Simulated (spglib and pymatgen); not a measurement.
## CrWO₄ structure problem

```yaml
crystal:
  lattice:
    - [3.23631, -3.35410, 0.00000]
    - [3.23631, 3.35410, 0.00000]
    - [0.00000, 0.00000, 2.92352]
  atoms:
    - { symbol: Cr, position: [0.50000, 0.50000, 0.50000] }
    - { symbol: W, position: [0.00000, 0.00000, 0.00000] }
    - { symbol: O, position: [0.79530, 0.20470, 0.50000] }
    - { symbol: O, position: [0.20470, 0.79530, 0.50000] }
    - { symbol: O, position: [0.70493, 0.70493, 0.00000] }
    - { symbol: O, position: [0.29507, 0.29507, 0.00000] }
```

Q: Write the same structure as an XYZ file.

A: 
```xyz
6
Lattice="3.2363 -3.3541 0.0000 3.2363 3.3541 0.0000 0.0000 0.0000 2.9235" Properties=species:S:1:pos:R:3 pbc="T T T"
Cr     3.2363     0.0000     1.4618
W      0.0000     0.0000     0.0000
O      3.2363    -1.9809     1.4618
O      3.2363     1.9809     1.4618
O      4.5628     0.0000     0.0000
O      1.9099     0.0000     0.0000
```

Structure: Materials Project mp-18785, relaxed with DFT. (spglib and pymatgen; tolerance 0.01 Å.)
